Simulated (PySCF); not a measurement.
Gas-phase reaction: 2 ZrCl₃OH + H₂O₂ ⇌ 2 ZrO₂ + 2 H₂ + 3 Cl₂

Computed with PySCF and rigid-rotor harmonic-oscillator thermochemistry at 1 bar. S°(298 K) at PBE0/def2-TZVP differs from the NASA 1993 table for H₂O₂ (-8 J/mol/K), ZrO₂ (-6 J/mol/K); whether the harmonic model or the table's entry is off was not settled. † marks an energy on the PBE0/def2-TZVP geometry and frequencies. CCSD(T) freezes the core. All species are closed-shell singlets. Zr: scalar-relativistic def2 core potential, no spin-orbit coupling. No R ln 2 is added for the mirror-image form of H₂O₂. ZrCl₃OH: computed as isolated molecules; such fragments, hydroxides, amides, oligomers or adducts are transient or little studied in the gas. CCSD(T) isn't extrapolated to the basis-set limit; its ΔH°(298 K) is 1698.6 kJ in def2-SVP and 1617.5 kJ in def2-TZVPP. The harmonic model lacks anharmonicity and excited electronic states, which grow with temperature; levels with a mode under 35 cm⁻¹ are left out. Internal rotation in H₂O₂ is treated as a harmonic vibration of one conformer, which makes the entropy rough. Soft modes under 120 cm⁻¹ make the harmonic entropy rough for ZrCl₃OH. Warning, large T1 diagnostic: ZrO₂ (CCSD(T)/def2-SVP†).

ΔH° and ΔS° at 298 K: CCSD(T)/def2-SVP† 1699 kJ, 471 J/K; M06-2X/def2-TZVP† 1641 kJ, 471 J/K; PBE0/def2-SVP† 1732 kJ, 471 J/K; LDA/def2-TZVP† 1610 kJ, 471 J/K.

**Question.** With the heat capacities included, give log10 K (1 bar) at 600, 800, 1400, 1800, 2500 K from CCSD(T)/def2-SVP†, M06-2X/def2-TZVP†, PBE0/def2-SVP†, LDA/def2-TZVP†.

**Answer.** 
```
T (K)  CCSD(T)/def2-SVP†  M06-2X/def2-TZVP†  PBE0/def2-SVP†  LDA/def2-TZVP†
-----  -----------------  -----------------  --------------  --------------
600               -123.4             -118.4          -126.3          -115.7
800                -86.6              -82.9           -88.8           -80.8
1400               -39.6              -37.4           -40.8           -36.3
1800               -25.8              -24.1           -26.8           -23.2
2500               -12.4              -11.2           -13.1           -10.6
```
